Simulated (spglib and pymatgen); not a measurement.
Ce: monoclinic, a = 5.7202 Å, b = 3.3041 Å, c = 5.7044 Å, α = 90.00°, β = 109.54°, γ = 90.00°.

Q: Compute d for (1 -2 3) and (0 -1 1) and their interplanar angle.

A: d(1 -2 3) = 1.131 Å, d(0 -1 1) = 2.815 Å, angle between normals 18.1°; both lie in the zone [1 -1 -1].

Q: Compute d for (2 -1 1) and (-1 1 0) and their interplanar angle.

A: d(2 -1 1) = 1.796 Å, d(-1 1 0) = 2.817 Å, angle between normals 150.5°; both lie in the zone [-1 -1 1].

Q: Compute d for (1 -1 3) and (010) and their interplanar angle.

A: d(1 -1 3) = 1.405 Å, d(010) = 3.304 Å, angle between normals 115.2°; both lie in the zone [-3 0 1].

Structure: Materials Project mp-567332, relaxed with DFT. By spglib and pymatgen, symprec 0.01 Å.
